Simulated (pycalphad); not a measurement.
All values are pycalphad results on the COST 507 light-alloy database (1999) (1 atm), not direct measurements. The database dates from 1999; later assessments differ in places, in temperatures and in the compounds included.

Molar enthalpy of Al-43.8Cu (at.%) in equilibrium (SER reference):

```csv
T (K),H (kJ/mol),phases
2050,48.68,liquid
1950,45.55,liquid
1850,42.42,liquid
1750,39.29,liquid
1650,36.17,liquid
1550,33.04,liquid
1450,29.91,liquid
1350,26.78,liquid
1250,23.68,liquid
1150,20.61,liquid
1100,19.08,liquid
1050,17.57,liquid
950,10.34,liquid + ALCU_EPSILON
850,-3.33,ALCU_ETA + ALCU_THETA
800,-4.90,ALCU_ETA + ALCU_THETA
750,-6.42,ALCU_ETA + ALCU_THETA
650,-9.33,ALCU_ETA + ALCU_THETA
550,-12.10,ALCU_ETA + ALCU_THETA
```

Cooling from 1050 K to 850 K, across the freezing range, releases 20.9 kJ/mol, or 486 J/g. The slope is 30 J/(mol K) in the liquid and 31 J/(mol K) just below the solidus, where it includes any heat of precipitation. Liquidus 1033 K, solidus 869 K. Changes were sought between steps of 50 K, so a narrower field can be missed.

Database names, with the compositions (at.%) that they take in these runs: ALCU_EPSILON: Cu 54 Al 45; ALCU_ETA: Cu 50 Al 49; ALCU_THETA: Al 67 Cu 33.
